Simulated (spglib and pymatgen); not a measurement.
Film: NbRu3, Pm-3m (No. 221), a = b = c = 3.8851 Å, α = β = γ = 90.00°.

Substrate: Ge, Fd-3m, origin choice 1 (No. 227), a = b = c = 5.6749 Å, α = β = γ = 90.00°; face (111).

Question: How well do low-index faces of NbRu3 match Ge (111)? Give a small common cell within about 3 % in length and 1 % in angle.

Answer: This is not unique; one that fits is lattice matching after Zur and McGill, cells up to 250 Å², about 3 % in length and 1 % in angle, strain as put on the film; geometry alone, chemistry at the interface ignored.

```json
[
 {"film face": "(001)", "film meshes": "none", "substrate meshes": "–", "area (Å²)": "–", "side 1 (Å)": "–", "side 2 (Å)": "–", "angle (°)": "–", "strain 1 (%)": "–", "strain 2 (%)": "–"},
 {"film face": "(110)", "film meshes": "none", "substrate meshes": "–", "area (Å²)": "–", "side 1 (Å)": "–", "side 2 (Å)": "–", "angle (°)": "–", "strain 1 (%)": "–", "strain 2 (%)": "–"},
 {"film face": "(111)", "film meshes": "7", "substrate meshes": "13", "area (Å²)": "181.3", "side 1 (Å)": "14.47", "side 2 (Å)": "14.47", "angle (°)": "60.0", "strain 1 (%)": "-0.5", "strain 2 (%)": "-0.5"},
 {"film face": "(211)", "film meshes": "none", "substrate meshes": "–", "area (Å²)": "–", "side 1 (Å)": "–", "side 2 (Å)": "–", "angle (°)": "–", "strain 1 (%)": "–", "strain 2 (%)": "–"}
]
```

Ge: Coordinates from mp-32 of the Materials Project (computed, not measured).

The structure is the DFT-relaxed one (GGA, GGA+U or r2SCAN) of Materials Project entry mp-11517. Analysis: spglib and pymatgen, 0.01 Å.
